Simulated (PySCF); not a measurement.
Computed properties of NaH, SMILES [NaH]

NaH, SMILES [NaH]. Geometry: PBE0-D3(BJ)/def2-TZVPD. The values are those of a single conformer. All values are computed for the isolated molecule unless a solvent is named; none is compared with measurement here.

**Structure.** The optimised structure has C∞v symmetry. All 1 harmonic modes at PBE0-D3(BJ)/def2-TZVPD (PySCF) are real, so it is a minimum.

**Vibrations.** The strongest infrared lines (harmonic, unscaled, degenerate partners summed) lie at 1171 cm⁻¹ (224 km/mol, H 96 %). The softest mode is at 1171 cm⁻¹ and the zero-point energy is 1.7 kcal/mol.

**Electronic structure.** CAM-B3LYP/def2-TZVPD (PySCF) places the frontier levels at -6.48 and -0.83 eV, a gap of 5.65 eV, and gives a dipole moment of 6.24 D and a mean polarisability of 39.0 bohr³.

**Excitations.** TDA-CAM-B3LYP/def2-TZVPD (PySCF) has S1 at 3.72 eV (333 nm, f = 0.241, bright); the most intense of the 10 singlets computed lies at 4.47 eV (f = 0.47). Strengths of degenerate partners are summed. T1 (TDA) is at 2.46 eV, 1.26 eV under S1. No vertical singlet excitation falls in the visible range (under 3.1 eV).

**NMR.** GIAO shifts at HF/pcSseg-2 (PySCF) (non-relativistic, atoms alike by connectivity averaged): ¹H at 5.9 ppm against TMS.
